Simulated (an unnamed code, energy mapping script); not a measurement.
# CrTe2 monolayer: energy mapping under LDA+U (4.55 eV)

How strongly do the moments of CrTe2 monolayer couple under LDA+U (4.55 eV)? The plan is to run several orders and fit a Heisenberg model.

Main program and level: unnamed code; LDA with U = 4.55 eV on Cr d, ortho-atomic projectors; plane waves, U on orthogonalised atomic orbitals unless named otherwise, collinear spin, no spin–orbit coupling.

## 1. The starting structure

The cell holds 3 atoms: 1 Cr and 2 Te. Its edges and angles: a = 3.863 Å, b = 3.863 Å, c = 18.073 Å, α = 90.0°, β = 90.0°, γ = 120.0°. It derives from CrTe2. one layer cut from the bulk crystal, unrelaxed, 15 A of vacuum. Vacuum lies along c.

The cell comes from a database of computed structures, and need not be the one that the compound takes in experiment.

A Hubbard U penalises fractional filling of the shell. It raises the cost of virtual hops to the neighbours, so couplings that rest on such hops usually weaken.

## 2. Probe run

One run in the crystal's own cell, under PBEsol with U = 3.85 eV on Cr d, ortho-atomic projectors, shows which elements keep a moment. Transition or f elements with 0.3 μB or more enter the spin model; moments induced on other atoms do not.

File input.yaml:

```yaml
crystal:
  lattice:
    - [3.863259826, 0.0, 0.0]
    - [-1.931629913, 3.345681151, 0.0]
    - [0.0, 0.0, 18.073434]
  atoms:
    - { symbol: Cr, position: [0.0, 0.0, 0.5], spin: 3.0 }
    - { symbol: Te, position: [0.666666667, 0.333333333, 0.414974] }
    - { symbol: Te, position: [0.333333333, 0.666666667, 0.585026] }
magnetization:
  spin_polarized: true
kpoints:
  mp_grid: { grid: [8, 8, 1] }
hamiltonian:
  xc: pbesol
  hubbard:
    sites: [{ species: Cr, l: d, u_eff: 3.85 }]
    projectors: ortho-atomic
scf:
  occupations: { method: fermi_dirac, width: 0.05 }
output:
  eigenvalues: true
```

Started as:

```sh
> dft run input.yaml --threads 4 --pin off --max-ram 8192MiB --backend cpu --events-out ev --progress --plain --runs-dir out
```

Numbers of over 12 decimals in the logs are rounded to 6 here.

The log of the run:

```text
Engine: dft, aarch64-unknown-linux-gnu
Pseudopotentials: kind: paw
Pseudopotential: Cr, paw, valence charge 14, recommended cutoff 420 eV (normal), Cr.paw
Pseudopotential: Te, paw, valence charge 16, recommended cutoff 420 eV (normal), Te.paw
Functional definition: PBEsol
  exchange = pbesol_x
  correlation = pbesol_c
Crystal: 3 atoms, lattice volume = 233.603 Å³
Basis set: ecut = 420 eV, 4597 PW (Γ)
Bands: 30, of which v1, the nominal top of the filled ones, is band 23 counted from 1 (22 counted from 0)
Symmetry: 12 space group operations
Space group: P-3m1 (ITA 164), of the structure as read, at distance tolerance 6.2e-5 Å
Magnetic group: BNS 164.85 (UNI 1315), of the structure as read, at distance tolerance 6.2e-5 Å
k-points: 10 of 64
Non-local potential: Cr, projectors of the file, l = 0: 3, l = 1: 2, l = 2: 3, l = 3: 1
Non-local potential: Te, projectors of the file, l = 0: 2, l = 1: 2, l = 2: 2, l = 3: 2
PAW form: soft (Blöchl's): semilocal exchange-correlation on the pseudo side does not see the compensation charge
PAW frozen core: Cr, regenerated for the run's functional, and the local potential with it (the file was generated under x = pbe(κ = 0.804, μ = 0.219515), c = pbe(β = 0.066725))
PAW frozen core: Te, regenerated for the run's functional, and the local potential with it (the file was generated under x = pbe(κ = 0.804, μ = 0.219515), c = pbe(β = 0.066725))
PAW one-centre angular grid: Cr, 590 points (default); XC on 64 Gauss nodes
PAW one-centre angular grid: Te, 590 points (default); XC on 64 Gauss nodes
Initial density: superposition of atomic densities (neutral atoms: chi_scale 0, normalization atom)
Starting moments: Σ|m| = 3 μB on 1 of 3 sites
Initial wavefunctions: pseudopotential atomic-orbital guess
Functional: x = pbesol(κ = 0.804, μ = 0.123457), c = pbesol(β = 0.046)
SCF iter   1: F=—  HF=-17150.386604 eV  |F-HF|=—  |Δ(HF+E_count)|=         —  Δρ=4.18e-2 (↑4.18e-2 ↓1.98e-2)  dr2=9.54e0  dr2_m=5.29e-1  M=2.244 μB ∫|m|=3.554 μB  β_m=0.30  ethr=3.10e-3  ⟨swp⟩=10.1  Hψ=3126  notcnv=0
preconditioner: auto → Resta (q_TF=auto, 2.081 Å⁻¹)  ε∞=2.5  [insulator: Δε(μ)=0.131 eV  Ē_g=8.410 eV  σ=0.050 eV  W_gap=0.56  n_scr=40 (ndim 8)  ℏωp=10.3 eV  f_vac=0.618  D(μ)=2.24/eV (n_scr^D=6)  ε∞_Penn≈2.5  vacuum switching on, ρ_ref=5.1e-3 e/Å³]
spin=Collinear: Resta preconditioning applied to the charge; magnetization (m = ρ↑ − ρ↓) channel mixes plain (no charge-response kernel on spin).
SCF iter   2: F=—  HF=-17150.226599 eV  |F-HF|=—  |Δ(HF+E_count)|=   1.60e-1  Δρ=3.37e-2 (↑3.37e-2 ↓1.02e-2)  dr2=6.20e0  dr2_m=5.10e-1  M=3.034 μB ∫|m|=4.322 μB  β_m=1.00  ethr=3.10e-3  ⟨swp⟩=3.5  Hψ=1526  notcnv=0  defer=35
[...]
SCF iter   8: F=—  HF=-17149.988246 eV  |F-HF|=—  |Δ(HF+E_count)|=   9.82e-3  Δρ=1.58e-4 (↑1.58e-4 ↓1.51e-4)  dr2=2.41e-4  dr2_m=1.21e-5  M=2.639 μB ∫|m|=4.777 μB  β_m=0.64  ethr=3.68e-7  ⟨swp⟩=2.0  Hψ=1057  notcnv=0  defer=26
SCF iter   9: F=—  HF=-17150.005449 eV  |F-HF|=—  |Δ(HF+E_count)|=   1.72e-2  Δρ=2.85e-3 (↑2.85e-3 ↓8.58e-4)  dr2=5.39e-2  dr2_m=2.34e-3  M=2.670 μB ∫|m|=4.806 μB  β_m=0.40  ethr=3.68e-7  ⟨swp⟩=3.5  Hψ=1418  notcnv=0  defer=27  recentre
[...]
SCF 1 converged in 15 iterations: F = -17149.998632 eV  dr2 = 1.60e-9
[...]
Symmetry: 4 space group operations
k-points: 21 of 64
[...]
Starting moments: Σ|m| = 3 μB on 1 of 3 sites; this step starts from the density that it was given
[...]
SCF 2 converged in 6 iterations: F = -17149.998632 eV  dr2 = 8.45e-10
[...]
SCF 3 converged in 6 iterations: F = -17149.998632 eV  dr2 = 4.19e-9
an SCF from another whole filling of 1 corrected shell (1 electron), with 8 of the crystal's symmetry operations given up (21 k-points in place of 10), reached no lower state that the run goes on to. This is no proof of a minimum. Whole fillings of corrected shells: 2 of 2 tried, 0 with no close
SCF converged after 15 iterations
Magnetization: 2.6644 μB (24.3322 up, 21.6678 down)
Absolute magnetization: 4.7705 μB (∫|ρ↑−ρ↓|, with the PAW one-centre terms)
Spin contamination: 0.7683 ħ² per cell (⟨S²⟩ above its minimum at these occupations)
Per-site moments (μB) at R_I (Å): [(3.406769, 1.117289), (-0.292920, 1.117289), (-0.292920, 1.117289)]
Free energy (F): -17149.998632 eV
Harris-Foulkes:  -17149.998632 eV  (|F-HF|=2.03e-9)
Internal energy: -17149.972347 eV  (E = F + TS)
E sigma→0 (E₀):  -17149.985489 eV
Entropy (-TS):   -0.026285 eV (-8.762 meV/atom)
Fermi energy:    -0.384475 eV
--- Per-component energies (eV) ---
  E_band       = -1199.065121
  E_kinetic    = 704.373166
  E_local      = -28247.454140  (includes V_loc(G=0)·N_el)
  E_nonlocal   = -529.403350
  E_hartree    = 14134.379695
  E_xc         = -383.477742
  E_vxc        = -383.326041  (∫ρ·V_xc dr)
  E_hubbard    = 1.857867  (on-site DFT+U / exact-exchange correction)
  E_vhub       = -5.808717  (the Hubbard potential's part of the band-sum identity)
  E_paw        = -10341.464160  (= ΣΔE_a)
  E_vpaw       = -1006.201335  (= ΣTr[D̂ρ^β])
  E_aug_tail   = -0.000030  (compensation charges beyond the density's cutoff)
  E_ewald      = 7510.306717
  E_core_change = 0.909630  (= ΣΔE_core)
  E_smearing   = -0.026285  (= −TS)
  E_closure    = -0.000000  (closes the sum)
  Σ components = -17149.998632   (vs F -17149.998632, Δ=0.00e0)
--- Band table (eV; the first three rows and the last of 20) ---
  k-point 0 ↑: bands = [... 19 lower, -2.6243, -2.6243, -1.8620, -0.5421, 0.9192, 0.9192, 2.4613, 2.4613, ... 3 higher]
  k-point 1 ↑: bands = [... 19 lower, -2.7387, -2.7144, -1.9735, -0.3125, 0.1014, 0.6628, 1.5440, 2.3074, ... 3 higher]
  k-point 2 ↑: bands = [... 19 lower, -3.1851, -2.9017, -2.2550, -1.0084, -0.4251, -0.0035, 0.9928, 2.1274, ... 3 higher]
  k-point 9 ↓: bands = [... 19 lower, -2.2953, -1.4450, -1.2313, 3.4867, 3.5743, 3.9119, 4.0652, 4.1869, ... 3 higher]
Occupation matrices written to <dir>
```

Elapsed: 40 s, on 4 threads of Arm Neoverse V2, shared host; peak memory 0.98 GiB.

The column dr2 measures how far the density is from self-consistency, as an energy; F and HF (Harris–Foulkes) agree once it is small.

Spin moment in the sphere by atom:

```csv
atom,spin moment in the sphere (μB)
Cr1,3.41
Te2,-0.29
Te3,-0.29
```

The run ends ferromagnetic; Cr carries the moments.

## 3. A run to fix the orbital filling

A corrected shell can settle in several orbital fillings. One parallel run, with an occupation width a fifth wider than the orders use, therefore is to supply the occupation matrices. All orders start from them.

input.yaml, the sections that differ from step 2:

```yaml
kpoints:
  mp_grid: { grid: [11, 11, 1] }
hamiltonian:
  xc: lda
  hubbard:
    sites: [{ species: Cr, l: d, u_eff: 4.55 }]
    projectors: ortho-atomic
scf:
  occupations: { method: fermi_dirac, width: 0.036 }
# crystal, magnetization, output: as in step 2
```

The log of the run:

```text
[...]
Crystal: 3 atoms, lattice volume = 233.603 Å³
Basis set: ecut = 420 eV, 4597 PW (Γ)
Bands: 30, of which v1, the nominal top of the filled ones, is band 23 counted from 1 (22 counted from 0)
Symmetry: 12 space group operations
[...]
k-points: 16 of 121
[...]
Starting moments: Σ|m| = 3 μB on 1 of 3 sites
[...]
SCF iter   1: F=—  HF=-16974.754893 eV  |F-HF|=—  |Δ(HF+E_count)|=         —  Δρ=3.72e-2 (↑3.72e-2 ↓2.02e-2)  dr2=8.00e0  dr2_m=4.05e-1  M=2.338 μB ∫|m|=3.718 μB  β_m=1.00  ethr=3.10e-3  ⟨swp⟩=10.7  Hψ=5120  notcnv=0
[...]
SCF iter  16: F=-16974.445810 eV  HF=-16974.445810 eV  |F-HF|=5.46e-11  |Δ(HF+E_count)|=  1.42e-10  Δρ=1.27e-7 (↑1.27e-7 ↓3.27e-8)  dr2=6.30e-11  dr2_m=7.03e-12  M=2.845 μB ∫|m|=4.704 μB  ethr=1.00e-12  ⟨swp⟩=1.0  Hψ=2513  notcnv=0
SCF 1 converged in 16 iterations: F = -16974.445810 eV  dr2 = 6.30e-11
[...]
Symmetry: 4 space group operations
k-points: 36 of 121
[...]
SCF 2 converged in 7 iterations: F = -16974.445810 eV  dr2 = 2.48e-9
[...]
SCF 3 converged in 6 iterations: F = -16974.445810 eV  dr2 = 1.70e-9
[...]
SCF converged after 16 iterations
an eigenvalue changed by more than its tolerance at an iteration that met the thresholds in force, so the SCF went on 1 time: the last check found none over its tolerance
Magnetization: 2.8453 μB (24.4226 up, 21.5774 down)
Absolute magnetization: 4.7081 μB (∫|ρ↑−ρ↓|, with the PAW one-centre terms)
[...]
Per-site moments (μB) at R_I (Å): [(3.462930, 1.117289), (-0.263554, 1.117289), (-0.263554, 1.117289)]
Free energy (F): -16974.445810 eV
[...]
Internal energy: -16974.434764 eV  (E = F + TS)
E sigma→0 (E₀):  -16974.440287 eV
Entropy (-TS):   -0.011046 eV (-3.682 meV/atom)
Fermi energy:    -0.597110 eV
[...]
--- Band table (eV; the first three rows and the last of 32) ---
  k-point 0 ↑: bands = [... 19 lower, -2.9942, -2.9942, -2.1439, -0.8164, 0.6674, 0.6674, 2.1752, 2.1752, ... 3 higher]
  k-point 1 ↑: bands = [... 19 lower, -3.0479, -3.0413, -2.1966, -0.6765, 0.1787, 0.5339, 1.6056, 2.0831, ... 3 higher]
  k-point 2 ↑: bands = [... 19 lower, -3.2252, -3.1601, -2.3716, -0.7370, -0.4333, 0.1507, 0.7682, 1.9274, ... 3 higher]
  k-point 15 ↓: bands = [... 19 lower, -2.5202, -1.5054, -1.3302, 3.4773, 3.6207, 3.8989, 3.9669, 4.1059, ... 3 higher]
Occupation matrices written to <dir>
```

Wall time 70 s (4 threads); peak memory 1.3 GiB; 4.6 min of CPU time.

This step gave:

```
final state                       : ferromagnetic
electrons in the corrected shells : 4.954 e
largest moment                    : 3.463 μB
```

## 4. Order 1: parallel, cell A of 6 atoms

The parallel order is the zero of energy for this cell and mesh.

File input.yaml:

```yaml
crystal:
  lattice:
    - [3.863259826, 0.0, 0.0]
    - [-3.863259826, 6.691362302, 0.0]
    - [0.0, 0.0, 18.073434]
  atoms:
    - { symbol: Cr, position: [0.0, 0.0, 0.5], spin: 3.0 }
    - { symbol: Cr, position: [0.0, 0.5, 0.5], spin: 3.0 }
    - { symbol: Te, position: [0.666666667, 0.166666666, 0.414974] }
    - { symbol: Te, position: [0.666666667, 0.666666667, 0.414974] }
    - { symbol: Te, position: [0.333333333, 0.333333334, 0.585026] }
    - { symbol: Te, position: [0.333333333, 0.833333333, 0.585026] }
magnetization:
  spin_polarized: true
kpoints:
  mp_grid: { grid: [12, 6, 1] }
hamiltonian:
  xc: lda
  hubbard:
    sites:
      - { species: Cr, l: d, u_eff: 4.55 }
      - { site: 0, l: d, u_eff: 4.55, starting_ns: [{ spin: up, occupation_matrix: cr1_major }, { spin: down, occupation_matrix: cr1_minor }] }
      - { site: 1, l: d, u_eff: 4.55, starting_ns: [{ spin: up, occupation_matrix: cr1_major }, { spin: down, occupation_matrix: cr1_minor }] }
    projectors: ortho-atomic
    occupation_matrices:
      cr1_major:
        matrix:
          - [0.986, 0.0, 0.0, 0.0, 0.0]
          - [0.0, 0.802, 0.0, 0.0, -0.122]
          - [0.0, 0.0, 0.802, -0.122, 0.0]
          - [0.0, 0.0, -0.122, 0.899, 0.0]
          - [0.0, -0.122, 0.0, 0.0, 0.899]
      cr1_minor:
        matrix:
          - [0.046, 0.0, 0.0, 0.0, 0.0]
          - [0.0, 0.154, 0.0, 0.0, 0.081]
          - [0.0, 0.0, 0.154, 0.081, 0.0]
          - [0.0, 0.0, 0.081, 0.106, 0.0]
          - [0.0, 0.081, 0.0, 0.0, 0.106]
scf:
  occupations: { method: fermi_dirac, width: 0.03 }
output:
  eigenvalues: true
  write_density: true
  write_potential: true
  elf: true
  volumetric_format: npy
```

The log of the run:

```text
[...]
Crystal: 6 atoms, lattice volume = 467.207 Å³
Basis set: ecut = 420 eV, 9151 PW (Γ)
Bands: 59, of which v1, the nominal top of the filled ones, is band 46 counted from 1 (45 counted from 0)
Symmetry: 8 space group operations
[...]
k-points: 25 of 72
[...]
Starting moments: Σ|m| = 6 μB on 2 of 6 sites
[...]
SCF iter   1: F=—  HF=-33950.054216 eV  |F-HF|=—  |Δ(HF+E_count)|=         —  Δρ=3.25e-2 (↑3.25e-2 ↓2.01e-2)  dr2=1.28e1  dr2_m=6.37e-1  M=5.286 μB ∫|m|=7.568 μB  β_m=1.00  ethr=3.10e-3  ⟨swp⟩=11.2  Hψ=13647  notcnv=0  defer=7
[...]
SCF iter  17: F=-33948.889746 eV  HF=-33948.889746 eV  |F-HF|=2.40e-10  |Δ(HF+E_count)|=   7.20e-8  Δρ=2.29e-7 (↑2.29e-7 ↓2.21e-7)  dr2=7.48e-11  dr2_m=2.05e-10  M=5.409 μB ∫|m|=9.582 μB  ethr=1.00e-12  ⟨swp⟩=2.4  Hψ=9476  notcnv=0
SCF 1 converged in 17 iterations: F = -33948.889746 eV  dr2 = 7.48e-11
[...]
WARN: The output density's exchange-correlation potential varies sharply where the density is thin. Do not read a vacuum level from v_tot or v_xc, or from such a field of the output density. On a cell that repeats whose density bears no net charge and no dipole along the vacuum's axis use v_es (v_loc + v_h of the components); under efield.dipole_correction with no amplitude use v_es + v_field, which holds any externa [...]
SCF converged after 17 iterations
Magnetization: 5.4095 μB (48.7047 up, 43.2953 down)
Absolute magnetization: 9.5903 μB (∫|ρ↑−ρ↓|, with the PAW one-centre terms)
[...]
Per-site moments (μB) at R_I (Å): [(3.450971, 1.117289), (3.450971, 1.117289), (-0.294800, 1.117289), (-0.294800, 1.117289), (-0.294800, 1.117289), (-0.294800, 1.117289)]
Free energy (F): -33948.889746 eV
[...]
Internal energy: -33948.875622 eV  (E = F + TS)
E sigma→0 (E₀):  -33948.882684 eV
Entropy (-TS):   -0.014125 eV (-2.354 meV/atom)
Fermi energy:    -0.595345 eV
[...]
--- Specified on-site occupations, and those of the state reported ---
  electrons in the specified blocks: 9.9080 specified, 9.9111 found
  site 1 (l=d) ↑: largest change of an orbital's occupation 0.0030; electrons 4.3880 specified, 4.3842 found; spectral distance 0.0027
[...]
site 0 (l=d) ↓: largest change of an orbital's occupation 0.0020; electrons 0.5660 specified, 0.5713 found; spectral distance 0.0027
[...]
--- Band table (eV; the first three rows and the last of 50) ---
  k-point 0 ↑: bands = [... 42 lower, -2.5854, -2.2578, -2.1391, -1.6564, -1.3414, -0.7998, 0.6824, 0.6824, ... 9 higher]
  k-point 1 ↑: bands = [... 42 lower, -2.5493, -2.2536, -2.1826, -1.4750, -1.1582, -0.6803, 0.2603, 0.5695, ... 9 higher]
  k-point 2 ↑: bands = [... 42 lower, -2.5970, -2.3288, -1.8491, -1.1312, -0.7350, -0.6041, -0.4113, 0.2415, ... 9 higher]
  k-point 24 ↓: bands = [... 42 lower, -1.0799, -1.0799, 3.3303, 3.3303, 3.5667, 3.5667, 3.7167, 3.7167, ... 9 higher]
Occupation matrices written to <dir>
```

Elapsed: 39 s, on 4 threads; peak memory 2 GiB; 2.5 min of CPU time.

Spin moment in the sphere by atom:

```
atom  spin moment in the sphere (μB)
 Cr1                            3.45
 Cr2                            3.45
 Te3                           -0.29
 Te4                           -0.29
 Te5                           -0.29
 Te6                           -0.29
```

The run ends ferromagnetic.

Spin density in the cb plane at fractional x = 0.000, with atoms of Cr within 0.2 Å of it.

Ten even steps from '0' (0.0 e/Å³) to '9' (4.1 e/Å³), each cell a mean:
```
00000000000000000000146200000000000000000000
00000000000000000000011000000000000000000000
00000000000000000000000000000000000000000000
00000000000000000000000000000000000000000000
00000000000000000000000000000000000000000000
00000000000000000000000000000000000000000000
00000000000000000000000000000000000000000000
00000000000000000000023100000000000000000000
00000000000000000000179300000000000000000000
00000000000000000000156200000000000000000000
00000000000000000000011000000000000000000000
00000000000000000000000000000000000000000000
00000000000000000000000000000000000000000000
00000000000000000000000000000000000000000000
00000000000000000000000000000000000000000000
00000000000000000000000000000000000000000000
00000000000000000000023100000000000000000000
00000000000000000000179300000000000000000000
```
Columns run along c (18.1 Å), rows up along b (7.7 Å). Atoms in or near the plane, at fractional coordinates: Cr at (0.50, 0.00), Cr at (0.50, 0.50).

ELF in the cb plane at fractional x = 0.000, with atoms of Cr within 0.2 Å of it. It is the smooth field of the valence electrons, not physical close to the nuclei.

Ten even steps from '0' (0.00) to '9' (0.91), each cell a mean:
```
00000000000000000121489621110000000000000000
00000000000000012343234224432100000000000000
00000000000000245666421356665310000000000000
00000000000002467666532466677531000000000000
00000000000002577666532465677631000000000000
00000000000001356666522466676420000000000000
00000000000000124555222245543200000000000000
00000000000000001222267422211000000000000000
00000000000000000111599721100000000000000000
00000000000000000121489621110000000000000000
00000000000000012343234224431000000000000000
00000000000000245666421356665310000000000000
00000000000002467666532466677531000000000000
00000000000002577666532465677631000000000000
00000000000001356666522466666420000000000000
00000000000000124555222245543200000000000000
00000000000000001232267422211000000000000000
00000000000000000111599721100000000000000000
```
Columns run along c (18.1 Å), rows up along b (7.7 Å). Atoms in or near the plane, at fractional coordinates: Cr at (0.50, 0.00), Cr at (0.50, 0.50).

[end of part 1 of 3]

[Logs and program files are shortened in this print: banners, set-up blocks, solver, clock and traceback lines can be left out without a mark of their own.]

[Logs are printed without paths, hosts, clocks, repeated set-up lines and the standing remarks that a program may print on its own settings, such as how far it seeks lower states.]

[Hosts, paths, dates, database ids (printed as entryN), source tags and the programs' standing remarks are cut or masked in the printed files.]

[Where a cell is said to come from a database of computed structures, the database is the Materials Project.]
